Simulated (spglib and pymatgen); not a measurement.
```cif
data_Li8Mg4
_chemical_formula_sum 'Li8 Mg4'
_space_group_name_H-M_alt 'Cm'
_space_group_IT_number 8
_space_group_name_Hall 'C -2y'
_cell_length_a 11.34171
_cell_length_b 3.10020
_cell_length_c 7.29031
_cell_angle_alpha 90.000
_cell_angle_beta 106.173
_cell_angle_gamma 90.000
loop_
_atom_site_label
_atom_site_type_symbol
_atom_site_symmetry_multiplicity
_atom_site_Wyckoff_symbol
_atom_site_fract_x
_atom_site_fract_y
_atom_site_fract_z
_atom_site_occupancy
Li1 Li 2 a 0.00106 0.00000 0.00147 1
Li2 Li 2 a 0.22209 0.50000 0.94391 1
Li3 Li 2 a 0.33432 0.00000 0.66826 1
Li4 Li 2 a 0.16669 0.50000 0.33438 1
Mg1 Mg 2 a 0.05751 0.00000 0.61458 1
Mg2 Mg 2 a 0.38499 0.00000 0.27073 1
```

What layers does a cut along (010) meet, and what is the surface unit cell?

Surface mesh 7.290 Å × 11.342 Å, angle 106.2°, area 79.41 Å². The stacking repeats (up to a lateral shift) every 1.550 Å. Layers (atoms within 0.1 Å grouped), per mesh:

| layer | height (Å) | atoms | gap to next (Å) |
|---|---|---|---|
| 1 | 0.00 | Li4 Mg2 | 1.55 |

Structure: Materials Project mp-982380, relaxed with DFT. Analysis: spglib and pymatgen, 0.01 Å.
